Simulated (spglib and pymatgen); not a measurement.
Space group Pca2₁ (No. 29); a = 5.181 Å, b = 6.341 Å, c = 4.742 Å, α = β = γ = 90.00°

| atom | site | symmetry | x | y | z |
|---|---|---|---|---|---|
| Li | 4a | 1 | 0.4031 | 0.6131 | 0.4994 |
| Si | 4a | 1 | 0.0809 | 0.1208 | 0.0109 |
| N | 4a | 1 | 0.3913 | 0.0856 | 0.1469 |
| O | 4a | 1 | 0.4596 | 0.6552 | 0.0927 |

Generate every atomic position in the conventional cell.

16 atoms, in fractional coordinates:

```csv
atom,x,y,z
Li,0.0969,0.6131,0.9994
Li,0.4031,0.6131,0.4994
Li,0.5969,0.3869,0.9994
Li,0.9031,0.3869,0.4994
Si,0.0809,0.1208,0.0109
Si,0.4191,0.1208,0.5109
Si,0.5809,0.8792,0.0109
Si,0.9191,0.8792,0.5109
N,0.1087,0.0856,0.6469
N,0.3913,0.0856,0.1469
N,0.6087,0.9144,0.6469
N,0.8913,0.9144,0.1469
O,0.0404,0.6552,0.5927
O,0.4596,0.6552,0.0927
O,0.5404,0.3448,0.5927
O,0.9596,0.3448,0.0927
```

Structure: Materials Project mp-6015, relaxed with DFT. By spglib and pymatgen, symprec 0.01 Å.
